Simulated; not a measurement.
**Photoemission of the MXene Hf3N2 with F ends**

What would XPS and angle-resolved spectra of the MXene Hf3N2 with F ends look like?

Method: DFT, PBE, plane-wave PAW, default files, scalar-relativistic, in the first sound run; inputs show where later runs differ.

## 1. The starting structure

The cell holds 7 atoms: 2 F, 3 Hf and 2 N. Cell: a = 3.250 Å, b = 3.250 Å, c = 22.300 Å, α = 90.0°, β = 90.0°, γ = 120.0°. It derives from Hf3N2. How the cell was made: MXene sheet; termination: F; lattice typed at the start. Regions: L1, 1 atom (1 F); L2, 1 atom (1 Hf); L3, 1 atom (1 N); in, 2 atoms (1 Hf and 1 N); rest, 2 atoms (1 Hf and 1 F). Vacuum lies along c.

## 2. Relaxing the atoms

The cut or typed positions aren't at rest, and spectra shift with geometry, so the relaxation comes first.

The input, input.yaml:

```yaml
crystal:
  lattice:
    - [3.25, 0.0, 0.0]
    - [-1.625, 2.8145825623, 0.0]
    - [0.0, 0.0, 22.3]
  atoms:
    - { symbol: F, position: [0.666666667, 0.333333333, 0.66367713] }
    - { symbol: Hf, position: [0.333333333, 0.666666667, 0.607623318] }
    - { symbol: "N", position: [0.0, 0.0, 0.553811659] }
    - { symbol: Hf, position: [0.666666667, 0.333333333, 0.5] }
    - { symbol: "N", position: [0.333333333, 0.666666667, 0.446188341] }
    - { symbol: Hf, position: [0.0, 0.0, 0.392376682] }
    - { symbol: F, position: [0.666666667, 0.333333333, 0.33632287] }
kpoints:
  mp_grid: { grid: [12, 12, 1] }
scf:
  occupations: { method: fermi_dirac, width: 0.05 }
  n_extra_bands: 8
hamiltonian:
  xc: pbe
  pseudopotentials: { kind: paw }
output:
  forces: true
  write_potential: true
  volumetric_format: []
relax:
  f_tol: 0.03
  max_steps: 45
  cell: { fix: [c, alpha, beta] }
```

Command:

```sh
> dft run input.yaml --threads 8 --pin off --max-ram 12288MiB --backend cpu --events-out ev --progress --plain --runs-dir out
```

Numbers of over 12 decimals in the logs are rounded to 6 here.

The program printed:

```text
scf.n_extra_bands = 8 over 51 filled bands (N_el = 102.0): the run solves 59 bands
Engine: dft, aarch64-unknown-linux-gnu
Pseudopotentials: kind: paw
Pseudopotential: F, paw, valence charge 7, recommended cutoff 420 eV (normal), F.paw
Pseudopotential: Hf, paw, valence charge 26, recommended cutoff 420 eV (normal), Hf.paw
Pseudopotential: N, paw, valence charge 5, recommended cutoff 420 eV (normal), N.paw
Functional definition: PBE
  parameter kappa = 0.804
  parameter beta = 0.066725
  exchange = pbe_x(kappa = kappa, mu = beta*pi^2/3)
  correlation = pbe_c(beta = beta)
Crystal: 7 atoms, lattice volume = 203.987 Å³
Basis set: ecut = 420 eV, 4035 PW (Γ), exchange–correlation on 48×48×300 points (8 copies of the dense FFT grid, shifted against one another)
Bands: 59, of which v1, the nominal top of the filled ones, is band 51 counted from 1 (50 counted from 0)
Symmetry: 12 space group operations
Space group: P-3m1 (ITA 164), of the structure as read, at distance tolerance 5.9e-5 Å
k-points: 19 of 144
Non-local potential: F, projectors of the file, l = 0: 2, l = 1: 2, l = 2: 1
Non-local potential: Hf, projectors of the file, l = 0: 3, l = 1: 2, l = 2: 2, l = 3: 3
Non-local potential: N, projectors of the file, l = 0: 2, l = 1: 2, l = 2: 1
PAW form: soft (Blöchl's): semilocal exchange-correlation on the pseudo side does not see the compensation charge
PAW one-centre angular grid: F, 110 points (default); XC on 64 Gauss nodes
PAW one-centre angular grid: Hf, 590 points (default); XC on 64 Gauss nodes
PAW one-centre angular grid: N, 110 points (default); XC on 64 Gauss nodes
Initial density: superposition of atomic densities (neutral atoms: chi_scale 0, normalization atom), corrected by the library's trained network
Initial wavefunctions: pseudopotential atomic-orbital guess
Functional: x = pbe(κ = 0.804, μ = 0.219515), c = pbe(β = 0.066725)
SCF iter   1: F=—  HF=-49557.331667 eV  |F-HF|=—  |Δ(HF+E_count)|=         —  Δρ=5.44e-3  dr2=6.45e-2  ethr=1.77e-3  ⟨swp⟩=7.6  Hψ=4586  notcnv=0  defer=3
preconditioner: auto → LDOS  [metal: Δε(μ)=0.027 eV  Ē_g=17.624 eV  σ=0.050 eV  W_gap=0.14  n_scr=58 (ndim 8)  ℏωp=25.5 eV  f_vac=0.595  D(μ)=3.04/eV (n_scr^D=10)  β→1.0]
SCF iter   2: F=—  HF=-49557.324966 eV  |F-HF|=—  |Δ(HF+E_count)|=   6.70e-3  Δρ=3.74e-3  dr2=1.76e-2  ethr=6.32e-5  ⟨swp⟩=3.2  Hψ=2504  notcnv=0  defer=27
SCF iter   3: F=—  HF=-49557.321279 eV  |F-HF|=—  |Δ(HF+E_count)|=   3.69e-3  Δρ=7.08e-4  dr2=1.01e-3  ethr=1.73e-5  ⟨swp⟩=2.8  Hψ=2103  notcnv=0  defer=27
SCF iter   4: F=—  HF=-49557.321074 eV  |F-HF|=—  |Δ(HF+E_count)|=   2.05e-4  Δρ=2.28e-4  dr2=1.14e-4  ethr=9.88e-7  ⟨swp⟩=3.0  Hψ=2641  notcnv=0  defer=27
SCF iter   5: F=—  HF=-49557.320999 eV  |F-HF|=—  |Δ(HF+E_count)|=   7.52e-5  Δρ=8.81e-5  dr2=1.45e-5  ethr=1.11e-7  ⟨swp⟩=2.4  Hψ=2095  notcnv=0  defer=27
SCF iter   6: F=—  HF=-49557.320692 eV  |F-HF|=—  |Δ(HF+E_count)|=   3.07e-4  Δρ=3.25e-5  dr2=2.77e-6  ethr=1.42e-8  ⟨swp⟩=2.6  Hψ=2144  notcnv=0  defer=27
SCF iter   7: F=—  HF=-49557.320694 eV  |F-HF|=—  |Δ(HF+E_count)|=   2.07e-6  Δρ=1.12e-5  dr2=1.75e-7  ethr=2.72e-9  ⟨swp⟩=2.5  Hψ=2039  notcnv=0  defer=27
SCF iter   8: F=-49557.320695 eV  HF=-49557.320694 eV  |F-HF|=8.48e-8  |Δ(HF+E_count)|=   9.44e-8  Δρ=3.44e-6  dr2=2.49e-8  ethr=9.80e-11  ⟨swp⟩=13.2  Hψ=11711  notcnv=0
SCF 1 converged in 8 iterations: F = -49557.320695 eV  dr2 = 2.49e-8
  Residual-converged pass: ⟨swp⟩=1.1  Hψ=1198  notcnv=0  max |occ|·‖R‖ = 7.0e-9 eV (tolerance 1.0e-8 eV)  dr2=2.49e-8  dr2_onsite=2.14e-8  max |Δocc| = 2.6e-11
  greatest PAW one-centre occupation: 0.998 electrons in one spin orbital (limit 2), on the Hf atom at site 5 (counted from 0), in its partial waves of l = 3
relax step   1: F+E_penalty+E_count = -49557.32069450 eV  Δ(F+E_penalty+E_count) = +0.000e0 eV  max|allowed force component| = 1.507e0 eV/Å  Δτ_max = 0.0000 Å  P = +2.894 GPa  Ω = 203.987 Å³  fix = [c, alpha, beta]  reactions: c +6.121 GPa  (8 SCF iters, dr2 threshold 1.00e-7 eV, accepted)
Crystal: 7 atoms, lattice volume = 201.457 Å³
Basis set: ecut = 420 eV, 4011 PW (Γ), exchange–correlation on 48×48×300 points (8 copies of the dense FFT grid, shifted against one another)
Initial density: handed on by an earlier stage of this run
Initial wavefunctions: those handed on with the density
iter 1 solved again at ethr=1.02e-3 eV; its pass at ethr=3.10e-3 eV (dr2=1.04e0 eV) is discarded
SCF iter   1: F=—  HF=-49557.835254 eV  |F-HF|=—  |Δ(HF+E_count)|=         —  Δρ=1.35e-2  dr2=1.05e0  ethr=1.02e-3  ⟨swp⟩=1.5  Hψ=5635  notcnv=0
preconditioner: auto → LDOS  [metal: Δε(μ)=0.056 eV  Ē_g=17.482 eV  σ=0.050 eV  W_gap=0.25  n_scr=58 (ndim 8)  ℏωp=25.6 eV  f_vac=0.579  D(μ)=1.62/eV (n_scr^D=8)  β→1.0]
SCF iter   2: F=—  HF=-49557.767334 eV  |F-HF|=—  |Δ(HF+E_count)|=   6.79e-2  Δρ=8.19e-3  dr2=6.06e-1  ethr=1.02e-3  ⟨swp⟩=4.6  Hψ=2515  notcnv=0  defer=4
SCF iter   3: F=—  HF=-49557.681401 eV  |F-HF|=—  |Δ(HF+E_count)|=   8.59e-2  Δρ=1.64e-3  dr2=3.65e-3  ethr=5.94e-4  ⟨swp⟩=3.5  Hψ=1729  notcnv=0  defer=19
SCF iter   4: F=—  HF=-49557.679973 eV  |F-HF|=—  |Δ(HF+E_count)|=   1.43e-3  Δρ=5.70e-4  dr2=5.95e-4  ethr=3.58e-6  ⟨swp⟩=3.0  Hψ=2610  notcnv=0  defer=19
SCF iter   5: F=—  HF=-49557.679735 eV  |F-HF|=—  |Δ(HF+E_count)|=   2.38e-4  Δρ=1.98e-4  dr2=6.35e-5  ethr=5.83e-7  ⟨swp⟩=2.3  Hψ=2064  notcnv=0  defer=19
SCF iter   6: F=—  HF=-49557.679737 eV  |F-HF|=—  |Δ(HF+E_count)|=   2.28e-6  Δρ=5.28e-5  dr2=4.69e-6  ethr=6.22e-8  ⟨swp⟩=2.5  Hψ=2111  notcnv=0  defer=19
SCF iter   7: F=-49557.679741 eV  HF=-49557.679740 eV  |F-HF|=9.94e-7  |Δ(HF+E_count)|=   2.98e-6  Δρ=1.82e-5  dr2=4.76e-7  ethr=6.86e-10  ⟨swp⟩=12.5  Hψ=12469  notcnv=0
SCF 2 converged in 7 iterations: F = -49557.679741 eV  dr2 = 4.76e-7
relax step   2: F+E_penalty+E_count = -49557.67974121 eV  Δ(F+E_penalty+E_count) = -3.590e-1 eV  max|allowed force component| = 3.061e-1 eV/Å  Δτ_max = 0.1948 Å  P = -0.027 GPa  Ω = 201.457 Å³  energy of the carried Pulay correction = +3.919e-3 eV  fix = [c, alpha, beta]  reactions: c +0.914 GPa  (7 SCF iters, dr2 threshold 7.00e-7 eV, accepted)
Crystal: 7 atoms, lattice volume = 199.215 Å³
Basis set: ecut = 420 eV, 3939 PW (Γ), exchange–correlation on 48×48×300 points (8 copies of the dense FFT grid, shifted against one another)
iter 1 solved again at ethr=4.90e-5 eV; its pass at ethr=3.10e-3 eV (dr2=5.00e-2 eV) is discarded
SCF iter   1: F=—  HF=-49557.708055 eV  |F-HF|=—  |Δ(HF+E_count)|=         —  Δρ=3.48e-3  dr2=5.01e-2  ethr=4.90e-5  ⟨swp⟩=2.6  Hψ=5219  notcnv=0
preconditioner: auto → LDOS  [insulator: Δε(μ)=0.250 eV  Ē_g=17.557 eV  σ=0.050 eV  W_gap=0.51  n_scr=58 (ndim 8)  ℏωp=25.8 eV  f_vac=0.576  D(μ)=1.58/eV (n_scr^D=8)  ε∞_Penn≈3.2  β→1.0]
SCF iter   2: F=—  HF=-49557.705200 eV  |F-HF|=—  |Δ(HF+E_count)|=   2.85e-3  Δρ=2.20e-3  dr2=3.06e-2  ethr=4.90e-5  ⟨swp⟩=2.8  Hψ=2014  notcnv=0
SCF iter   3: F=—  HF=-49557.700322 eV  |F-HF|=—  |Δ(HF+E_count)|=   4.88e-3  Δρ=4.97e-4  dr2=4.22e-4  ethr=3.00e-5  ⟨swp⟩=2.4  Hψ=1748  notcnv=0
SCF iter   4: F=—  HF=-49557.700106 eV  |F-HF|=—  |Δ(HF+E_count)|=   2.16e-4  Δρ=1.27e-4  dr2=2.43e-5  ethr=4.14e-7  ⟨swp⟩=3.0  Hψ=2335  notcnv=0
SCF iter   5: F=—  HF=-49557.700100 eV  |F-HF|=—  |Δ(HF+E_count)|=   5.95e-6  Δρ=3.91e-5  dr2=1.75e-6  ethr=2.38e-8  ⟨swp⟩=2.8  Hψ=2310  notcnv=0
SCF iter   6: F=-49557.700101 eV  HF=-49557.700101 eV  |F-HF|=5.50e-7  |Δ(HF+E_count)|=   7.09e-7  Δρ=1.26e-5  dr2=1.68e-7  ethr=6.86e-10  ⟨swp⟩=12.4  Hψ=12115  notcnv=0
SCF 3 converged in 6 iterations: F = -49557.700101 eV  dr2 = 1.68e-7
relax step   3: F+E_penalty+E_count = -49557.70010138 eV  Δ(F+E_penalty+E_count) = -2.036e-2 eV  max|allowed force component| = 2.693e-2 eV/Å  Δτ_max = 0.0512 Å  P = +0.030 GPa  Ω = 199.215 Å³  energy of the carried Pulay correction = +7.432e-3 eV  fix = [c, alpha, beta]  reactions: c +0.129 GPa  (6 SCF iters, dr2 threshold 7.00e-7 eV, accepted)
[...]
relax step   4: F+E_penalty+E_count = -49557.69412498 eV  Δ(F+E_penalty+E_count) = +5.976e-3 eV  max|allowed force component| = 2.736e-2 eV/Å  Δτ_max = 0.0000 Å  P = -0.032 GPa  Ω = 199.215 Å³  fix = [c, alpha, beta]  reactions: c +0.088 GPa  stress off target by 9.23e-2 GPa on what of the cell is left free  SCF on the basis re-selected at this cell (its energy is not comparable with the rows above)  (7 SCF iters)
[...]
relax step   5: F+E_penalty+E_count = -49557.69492293 eV  Δ(F+E_penalty+E_count) = -7.979e-4 eV  max|allowed force component| = 1.232e-2 eV/Å  Δτ_max = 0.0054 Å  P = -0.011 GPa  Ω = 198.878 Å³  energy of the carried Pulay correction = +5.141e-4 eV  fix = [c, alpha, beta]  reactions: c +0.009 GPa  (6 SCF iters, dr2 threshold 2.13e-8 eV, accepted)
iter 1 solved again at ethr=6.37e-7 eV; its pass at ethr=3.10e-3 eV (dr2=6.50e-4 eV) is discarded
SCF iter   1: F=—  HF=-49557.694470 eV  |F-HF|=—  |Δ(HF+E_count)|=         —  Δρ=1.45e-5  dr2=9.17e-8  ethr=6.37e-7  ⟨swp⟩=4.1  Hψ=7997  notcnv=0
eigensolver tolerance schedule: the retry pair's looser diagonalisation over-reported the residual by 7090.71 of it (diagonalisation noise at an unbounded share of the residual, at the tolerance the schedule requests for it); recorded, not acted on — ethr = c·dr2/N_el stays at c = 1.0e-1
preconditioner: auto → LDOS  [insulator: Δε(μ)=0.274 eV  Ē_g=17.581 eV  σ=0.050 eV  W_gap=0.53  n_scr=58 (ndim 8)  ℏωp=25.8 eV  f_vac=0.576  D(μ)=1.61/eV (n_scr^D=8)  ε∞_Penn≈3.2  β→1.0]
SCF iter   2: F=—  HF=-49557.694316 eV  |F-HF|=—  |Δ(HF+E_count)|=   1.55e-4  Δρ=1.35e-5  dr2=1.95e-7  ethr=8.99e-11  ⟨swp⟩=4.4  Hψ=3893  notcnv=0
SCF iter   3: F=—  HF=-49557.694316 eV  |F-HF|=—  |Δ(HF+E_count)|=   4.98e-8  Δρ=1.54e-6  dr2=4.43e-9  ethr=8.99e-11  ⟨swp⟩=2.9  Hψ=2169  notcnv=0
SCF iter   4: F=—  HF=-49557.694316 eV  |F-HF|=—  |Δ(HF+E_count)|=   4.25e-9  Δρ=8.36e-7  dr2=1.07e-9  ethr=4.34e-12  ⟨swp⟩=2.9  Hψ=2341  notcnv=0
SCF iter   5: F=—  HF=-49557.694316 eV  |F-HF|=—  |Δ(HF+E_count)|=  9.31e-10  Δρ=4.21e-7  dr2=2.68e-10  ethr=1.05e-12  ⟨swp⟩=2.7  Hψ=2304  notcnv=0
SCF iter   6: F=-49557.694316 eV  HF=-49557.694316 eV  |F-HF|=4.37e-11  |Δ(HF+E_count)|=  1.02e-10  Δρ=1.03e-7  dr2=1.49e-11  ethr=1.00e-12  ⟨swp⟩=11.4  Hψ=8293  notcnv=0
SCF 6 converged in 6 iterations: F = -49557.694316 eV  dr2 = 1.49e-11
relax step   6: F+E_penalty+E_count = -49557.69431553 eV  Δ(F+E_penalty+E_count) = +6.074e-4 eV  max|allowed force component| = 1.232e-2 eV/Å  Δτ_max = 0.0000 Å  P = -0.013 GPa  Ω = 198.878 Å³  fix = [c, alpha, beta]  reactions: c +0.008 GPa  stress off target by 2.41e-2 GPa on what of the cell is left free  SCF on the basis re-selected at this cell (its energy is not comparable with the rows above)  (6 SCF iters)
basis re-selected at this cell: Δ(F+E_penalty+E_count) = +6.074e-4 eV, ΔP = -0.002 GPa vs the last step (what re-selecting the basis moved, of the pressure what is left beyond the Pulay correction that the steps carried, after the strain that the cell walked since its last selection, with what the two solves' SCF thresholds leave and, on support functions, any second-order correction that the steps lacked; it is no m [...]
WARN: The output density's exchange-correlation potential varies sharply where the density is thin. Do not read a vacuum level from v_tot or v_xc, or from such a field of the output density. On a cell that repeats whose density bears no net charge and no dipole along the vacuum's axis use v_es (v_loc + v_h of the components); under efield.dipole_correction with no amplitude use v_es + v_field, which holds any externa [...]
SCF converged after 6 iterations
Free energy (F): -49557.694316 eV
Harris-Foulkes:  -49557.694316 eV  (|F-HF|=4.37e-11)
Internal energy: -49557.680817 eV  (E = F + TS)
E sigma→0 (E₀):  -49557.687566 eV
Entropy (-TS):   -0.013499 eV (-1.928 meV/atom)
Fermi energy:    6.873174 eV
--- Per-component energies (eV) ---
  E_band       = -1155.125614
  E_kinetic    = 1950.701595
  E_local      = -171393.413583  (includes V_loc(G=0)·N_el)
  E_nonlocal   = -3495.449925
  E_hartree    = 84418.329416
  E_xc         = -1181.940942
  E_vxc        = -1159.474924  (∫ρ·V_xc dr)
  E_paw        = -21435.534075  (= ΣΔE_a)
  E_vpaw       = 4105.847918  (= ΣTr[D̂ρ^β])
  E_aug_tail   = 0.004328  (compensation charges beyond the density's cutoff)
  E_ewald      = 61579.622369
  E_smearing   = -0.013499  (= −TS)
  E_closure    = 0.000000  (closes the sum)
  Σ components = -49557.694316   (vs F -49557.694316, Δ=0.00e0)
--- Forces (eV/Å), atoms counted from 1 ---
  atom   1  F     -0.00000000    -0.00000000    -0.00001702
  atom   2  Hf     0.00000000     0.00000000     0.00884327
  atom   3  N     -0.00000000    -0.00000000    -0.01232214
  atom   4  Hf     0.00000000    -0.00000000     0.00000000
  atom   5  N      0.00000000     0.00000000     0.01232214
  atom   6  Hf    -0.00000000    -0.00000000    -0.00884327
  atom   7  F      0.00000000     0.00000000     0.00001702
  max |Σ_I F_I| component: 1.85e-17 eV/Å
--- Stress (GPa, compression-positive) ---
       -0.024079       0.000000      -0.000000
        0.000000      -0.024079      -0.000000
        0.000000      -0.000000       0.008241
  P = ⅓ Tr σ = -0.0133 GPa (-0.133 kbar)
--- Band table (eV; the first three rows and the last of 19) ---
  k-point 0: bands = [... 47 lower, 2.0962, 2.0962, 6.3577, 6.4314, 6.4314, 7.1071, 7.2550, 7.7817, ... 4 higher]
  k-point 1: bands = [... 47 lower, 1.8100, 2.0348, 6.0017, 6.4102, 6.6059, 7.3320, 7.5413, 7.6297, ... 4 higher]
  k-point 2: bands = [... 47 lower, 1.4948, 1.9051, 5.2343, 6.4856, 7.1082, 7.2469, 7.5843, 8.1270, ... 4 higher]
  k-point 18: bands = [... 47 lower, 0.9905, 0.9905, 6.8876, 6.8876, 7.0962, 7.7995, 8.1351, 8.1351, ... 4 higher]
--- Relaxed structure (4 steps of the walk, 4 accepted, 2 SCFs on fresh bases) ---
  F+E_penalty+E_count = -49557.69431553 eV   max|allowed force component| = 1.232e-2 eV/Å   (the final SCF, on the basis selected at the relaxed cell)
  cell:  # Å, volume = 198.8777 Å³
    - [3.209041, 0.0, 0.0]
    - [-1.604520, 2.779111, 0.0]
    - [0.0, 0.0, 22.3]
  atoms:
    - { symbol: F, position: [0.666667, 0.333333, 0.674954] }
    - { symbol: Hf, position: [0.333333, 0.666667, 0.613248] }
    - { symbol: N, position: [1.2084060123489916e-17, -2.907726968487035e-17, 0.560684] }
    - { symbol: Hf, position: [0.666667, 0.333333, 0.5] }
    - { symbol: N, position: [0.333333, 0.666667, 0.439316] }
    - { symbol: Hf, position: [1.2084060123489904e-17, -2.9077269684870376e-17, 0.386752] }
    - { symbol: F, position: [0.666667, 0.333333, 0.325046] }
```

It took 13 s on 8 threads of Arm Neoverse V1, shared host; peak memory 0.98 GiB; 92 s of CPU time.

Step by step:

```tsv
step	energy less that of the first step (eV)	largest force component (eV/Å)	pressure (GPa)	volume (Å³)
1	0.0000	1.5070	2.89	203.99
2	-0.3590	0.3061	-0.03	201.46
3	-0.3794	0.0269	0.03	199.22
4*	-0.3734	0.0274	-0.03	199.22
5	-0.3742	0.0123	-0.01	198.88
6*	-0.3736	0.0123	-0.01	198.88
```

Relaxation steps marked * repeat the geometry before them on a plane-wave basis chosen anew for their cell, so energy and pressure can jump there.

Forces are held to the 12 operations that the run works with; a distortion that breaks them can't arise in this run.

```tsv
cell as run	before	after	change
a (Å)	3.250	3.209	-1.3 %
b (Å)	3.250	3.209	-1.3 %
```

The atoms that moved most (Å, along periodic axes as changes of fractional coordinates times the final cell, across vacuum about the mean position):

```tsv
atom	dx	dy	dz	length
F1	0.000	0.000	0.251	0.251
F7	0.000	0.000	-0.251	0.251
N5	0.000	0.000	-0.153	0.153
N3	0.000	0.000	0.153	0.153
Hf6	0.000	0.000	-0.125	0.125
Hf2	0.000	0.000	0.125	0.125
```

Numbers from this step:

```yaml
free_energy: -49557.6943 eV
energy_at_zero_smearing: -49557.6876 eV
smearing_term_ts: 0.01350 eV
fermi_energy: 6.873 eV
symmetry_operations: 12
pressure: -0.01331 GPa
work_function_upper_face: 3.215 eV
work_function_lower_face: 3.215 eV
```

The relaxation ends with a largest force component of 0.012 eV/Å.

(Continued in part 2 of 4.)

[Logs are printed without paths, hosts, clocks, repeated set-up lines and the standing remarks that a program may print on its own settings, such as how far it seeks lower states.]

[Hosts, paths, dates, database ids (printed as entryN), source tags and the programs' standing remarks are cut or masked in the printed files.]

[Maps of the electrostatic potential energy from the program leave out the sawtooth potential of an applied field or a dipole correction, so their vacuum need not be flat; work functions include it.]
